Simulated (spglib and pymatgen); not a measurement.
The cell below is in an arbitrary setting: basis, origin, orientation and order of atoms are not standard.

```cif
data_Cu4O8Y2
_chemical_formula_sum 'Cu4 O8 Y2'
_space_group_name_H-M_alt 'P 1'
_space_group_IT_number 1
_cell_length_a 6.26319
_cell_length_b 11.07972
_cell_length_c 9.99770
_cell_angle_alpha 146.363
_cell_angle_beta 51.736
_cell_angle_gamma 153.056
loop_
_space_group_symop_operation_xyz
  'x, y, z'
loop_
_atom_site_label
_atom_site_type_symbol
_atom_site_fract_x
_atom_site_fract_y
_atom_site_fract_z
_atom_site_occupancy
Cu1 Cu 0.89433 0.41194 0.56209 1
Cu2 Cu 0.39433 0.91194 0.06209 1
Cu3 Cu 0.89433 0.91194 0.06209 1
Cu4 Cu 0.89433 0.41194 0.06209 1
O1 O 0.01021 0.16323 0.09823 1
O2 O 0.86731 0.35963 0.84159 1
O3 O 0.92135 0.46425 0.28259 1
O4 O 0.65965 0.96211 0.74767 1
O5 O 0.12901 0.86177 0.37651 1
O6 O 0.06425 0.25005 0.42549 1
O7 O 0.72441 0.57383 0.69869 1
O8 O 0.77845 0.66065 0.02595 1
Y1 Y 0.01953 0.91234 0.68729 1
Y2 Y 0.76913 0.91154 0.43689 1
```

Task: Reduce this cell to its standard setting and name the space group.

Result: Monoclinic, point group 2/m, Pearson symbol mS28; the primitive cell holds 14 atoms. Sites, in one of the equivalent choices of origin:

Space group C2/c (No. 15); a = 7.8501 Å, b = 9.5621 Å, c = 5.5970 Å, α = γ = 90.00°, β = 133.71°

| atom | site | symmetry | x | y | z |
|---|---|---|---|---|---|
| Y | 4e | 2 | 0.0000 | 0.1248 | 0.2500 |
| Cu | 4c | -1 | 0.2500 | 0.2500 | 0.0000 |
| Cu | 4b | -1 | 0.0000 | 0.5000 | 0.0000 |
| O | 8f | 1 | 0.1533 | 0.3215 | 0.1952 |
| O | 8f | 1 | 0.2101 | 0.0747 | 0.0993 |

The structure is the DFT-relaxed one (GGA, GGA+U or r2SCAN) of Materials Project entry mp-22618. By spglib and pymatgen, symprec 0.01 Å.
